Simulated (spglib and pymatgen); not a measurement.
Space group F-43m (No. 216); a = b = c = 7.026 Å, α = β = γ = 90.00°

```tsv
atom	site	symmetry	x	y	z
Nd	4a	-43m	0.0000	0.0000	0.0000
Mg	4d	-43m	0.7500	0.7500	0.7500
Ni	16e	.3m	0.3767	0.3767	0.3767
```

Problem. Expand the sites to the full conventional cell.

Solution. 24 atoms, in fractional coordinates:

| atom | x | y | z |
|---|---|---|---|
| Nd | 0.0000 | 0.0000 | 0.0000 |
| Nd | 0.0000 | 0.5000 | 0.5000 |
| Nd | 0.5000 | 0.0000 | 0.5000 |
| Nd | 0.5000 | 0.5000 | 0.0000 |
| Mg | 0.2500 | 0.2500 | 0.7500 |
| Mg | 0.2500 | 0.7500 | 0.2500 |
| Mg | 0.7500 | 0.2500 | 0.2500 |
| Mg | 0.7500 | 0.7500 | 0.7500 |
| Ni | 0.1233 | 0.1233 | 0.3767 |
| Ni | 0.1233 | 0.3767 | 0.1233 |
| Ni | 0.1233 | 0.6233 | 0.8767 |
| Ni | 0.1233 | 0.8767 | 0.6233 |
| Ni | 0.3767 | 0.1233 | 0.1233 |
| Ni | 0.3767 | 0.3767 | 0.3767 |
| Ni | 0.3767 | 0.6233 | 0.6233 |
| Ni | 0.3767 | 0.8767 | 0.8767 |
| Ni | 0.6233 | 0.1233 | 0.8767 |
| Ni | 0.6233 | 0.3767 | 0.6233 |
| Ni | 0.6233 | 0.6233 | 0.3767 |
| Ni | 0.6233 | 0.8767 | 0.1233 |
| Ni | 0.8767 | 0.1233 | 0.6233 |
| Ni | 0.8767 | 0.3767 | 0.8767 |
| Ni | 0.8767 | 0.6233 | 0.1233 |
| Ni | 0.8767 | 0.8767 | 0.3767 |

The structure is the DFT-relaxed one (GGA, GGA+U or r2SCAN) of Materials Project entry mp-11194. Worked out with spglib and pymatgen to 0.01 Å.
